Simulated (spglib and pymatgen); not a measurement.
Space group R-3c, hexagonal axes (No. 167); a = 8.7617 Å, b = 8.7617 Å, c = 24.2350 Å, α = 90.00°, β = 90.00°, γ = 120.00°

```json
[
 {"atom": "Ba", "site": "6b", "symmetry": "-3.", "x": "0.0000", "y": "0.0000", "z": "0.0000"},
 {"atom": "Mo", "site": "12c", "symmetry": "3.", "x": "0.0000", "y": "0.0000", "z": "0.1507"},
 {"atom": "P", "site": "18e", "symmetry": ".2", "x": "0.2875", "y": "0.2875", "z": "0.7500"},
 {"atom": "O", "site": "36f", "symmetry": "1", "x": "0.0459", "y": "0.2173", "z": "0.1981"},
 {"atom": "O", "site": "36f", "symmetry": "1", "x": "0.1949", "y": "0.1706", "z": "0.0939"}
]
```

Primitive lattice vectors (Å):
```
 4.3809   2.5293   8.0783
-4.3809   2.5293   8.0783
 0.0000  -5.0586   8.0783
```

Q: Compute the reciprocal basis b1, b2, b3 (a_i·b_j = 2π δ_ij).

A: rows in 1/Å:
```
 0.7171   0.4140   0.2593
-0.7171   0.4140   0.2593
 0.0000  -0.8281   0.2593
```

Zone volume 0.4619 Å⁻³.

Q: How many irreducible k-points remain of a Γ-centred 3×3×3 mesh, with time reversal?

A: 6 of 27.

Coordinates from mp-541255 of the Materials Project (computed, not measured). By spglib and pymatgen, symprec 0.01 Å.
